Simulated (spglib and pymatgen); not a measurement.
Total pair distribution g(r) of the ideal crystal, all pairs weighted alike, broadened by a Gaussian of σ = 0.08 Å:

```
r (Å) | g(r)
      1.7 |  0.00
      1.8 |  0.05
      1.9 | ###### 0.65
      2.0 | ################# 1.90
      2.1 | ########## 1.18
      2.2 | #### 0.42
      2.3 | ########### 1.22
      2.4 | ########## 1.17
      2.5 | ## 0.24
      2.6 |  0.02
      2.7 | ## 0.27
      2.8 | ############# 1.48
      2.9 | ################# 1.88
      3.0 | ################## 2.04
      3.1 | ############################## 3.38
      3.2 | ################# 1.87
      3.3 | ############# 1.51
      3.4 | ######## 0.92
      3.5 | # 0.13
      3.6 | # 0.10
      3.7 | ####### 0.81
      3.8 | ############# 1.47
      3.9 | ##### 0.60
      4.0 | ## 0.25
      4.1 | ## 0.20
      4.2 | # 0.17
      4.3 | ######### 1.00
      4.4 | ############## 1.62
      4.5 | ##### 0.56
      4.6 | # 0.15
      4.7 | ###### 0.62
      4.8 | ############## 1.56
      4.9 | ################ 1.76
      5.0 | ############ 1.33
      5.1 | ###### 0.68
      5.2 | ############ 1.39
      5.3 | ###################### 2.43
      5.4 | ######################## 2.65
      5.5 | ############## 1.59
      5.6 | #### 0.47
      5.7 |  0.04
      5.8 |  0.00
      5.9 |  0.00
      6.0 | # 0.13
```

Task: To which candidate does the pair distribution belong?
A. Ba2PrNbO6, Fm-3m (No. 225), a = b = c = 8.7562 Å, α = β = γ = 90.00°
B. Ba2MnNbO6, Fm-3m (No. 225), a = b = c = 8.2364 Å, α = β = γ = 90.00°
C. Ba2CeNbO6, Fm-3m (No. 225), a = b = c = 8.6670 Å, α = β = γ = 90.00°
D. Ba2TbNbO6, Fm-3m (No. 225), a = b = c = 8.5817 Å, α = β = γ = 90.00°

Result: A, Ba2PrNbO6, Fm-3m (No. 225), a = b = c = 8.7562 Å, α = β = γ = 90.00°

Other candidates: Ba2MnNbO6, DFT-relaxed, Materials Project mp-1228414; Ba2TbNbO6, DFT-relaxed, Materials Project mp-1228310; Ba2CeNbO6, DFT-relaxed, Materials Project mp-1228422.

Structure: Materials Project mp-1228384, relaxed with DFT. Analysis: spglib and pymatgen, 0.01 Å.
